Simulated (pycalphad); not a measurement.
All values are pycalphad results on the COST 507 light-alloy database (1999) (1 atm), not direct measurements. The data set is of 1999 and partly superseded. Phase fractions are per mole of atoms.

Q: Give the equilibrium state of Li-1.042Al (wt.%) at 450 K.

A: 
```
T = 450.00 K, P = 101325 Pa, N = 1 mol of atoms
G = -14084 J/mol, H = 5023 J/mol, S = 42.46 J/(mol K)  (SER reference)
chemical potentials (J/mol): Li -13976, Al -54074
phase             fraction      x(Li)      x(Al)
BCC_A2              0.6652     0.9994   0.000558
LIQUID              0.3348     0.9930     0.0070
```

Q: Give the equilibrium state of Li-1.042Al (wt.%) at 400 K.

A: BCC_A2, fraction 0.992, with 0.12 Al wt.%; AL4LI9, fraction 0.008, with 63.3 Al wt.%.

Database names, with the compositions (at.%) that they take in these runs: AL4LI9: Li 69 Al 31. BCC_A2 is bcc.
